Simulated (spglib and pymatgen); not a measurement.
## Er₂(Ga₃Co)₃ structure problem

The cell below is in an arbitrary setting: basis, origin, orientation and order of atoms are not standard.

```
Er2(Ga3Co)3
1.0
   -2.30050    -5.29091    -4.38119
    8.82541    -2.32900    -1.82150
    5.33114   -14.24222    -3.51926
Co Er Ga
6 4 18
Direct
  0.53533   0.96589   0.05805
  0.53533   0.62383   0.40011
  0.53533   0.29486   0.72908
  0.53533   0.12383   0.40011
  0.53533   0.79486   0.72908
  0.53533   0.46589   0.05805
  0.20117   0.04198   0.73196
  0.86949   0.54774   0.72620
  0.20117   0.71358   0.06036
  0.86949   0.87614   0.39780
  0.20009   0.72247   0.72995
  0.87057   0.20075   0.39471
  0.20401   0.07057   0.39474
  0.20009   0.36551   0.72995
  0.42109   0.38111   0.39283
  0.20009   0.03201   0.06345
  0.87057   0.55771   0.39471
  0.42109   0.59437   0.17957
  0.77983   0.16711   0.60683
  0.64957   0.20861   0.06533
  0.87057   0.86725   0.72821
  0.64957   0.99535   0.27859
  0.29083   0.42261   0.85133
  0.86665   0.90189   0.06342
  0.20401   0.68783   0.39474
  0.87057   0.22421   0.72821
  0.86665   0.51915   0.06342
  0.20009   0.38897   0.06345
```

### Question
What is the symmetry of this crystal? Give space group, standard cell and sites.

### Answer
Orthorhombic, point group mmm, Pearson symbol oS56; the primitive cell holds 28 atoms. Sites, in one of the equivalent choices of origin:

Space group Cmcm (No. 63); a = 12.531 Å, b = 7.274 Å, c = 9.308 Å, α = 90.00°, β = 90.00°, γ = 90.00°

```
atom  site  symmetry       x       y       z
----  ----  --------  ------  ------  ------
Er      8g       ..m  0.1642  0.3329  0.2500
Ga      8g       ..m  0.1066  0.0571  0.7500
Ga      4c       m2m  0.0000  0.6222  0.2500
Ga      8f       m..  0.0000  0.1657  0.0586
Ga     16h         1  0.3332  0.1676  0.0715
Co      8e       2..  0.1710  0.0000  0.0000
Co      4b     2/m..  0.0000  0.5000  0.0000
```

Coordinates from mp-866685 of the Materials Project (computed, not measured). Analysis: spglib and pymatgen, 0.01 Å.
